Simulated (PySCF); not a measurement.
Gas-phase reaction: 5 H2SiO ⇌ 3 SiO + Si2H6 + 2 H2O

Computed with PySCF and rigid-rotor harmonic-oscillator thermochemistry at 1 bar. † marks an energy on the PBE0/def2-TZVP geometry and frequencies; other levels use their own. MP2 freezes the core. All species are closed-shell singlets. H2SiO: computed as isolated molecules; such fragments, hydroxides, amides, oligomers or adducts are transient or little studied in the gas. MP2 isn't extrapolated to the basis-set limit.

MP2/def2-SVP† gives ΔH°(298 K) = -221 kJ.

Question: What do LDA/def2-TZVP†, PBE/def2-TZVP†, PBE/def2-SVP give?

Answer: LDA/def2-TZVP†: -158 kJ; PBE/def2-TZVP†: -162 kJ; PBE/def2-SVP: -186 kJ. For scale, ΔH°(298 K) is -221 kJ at this level, -196 kJ at ωB97M-V/def2-TZVP†, and runs from -260 to -127 kJ over the 19 levels computed.
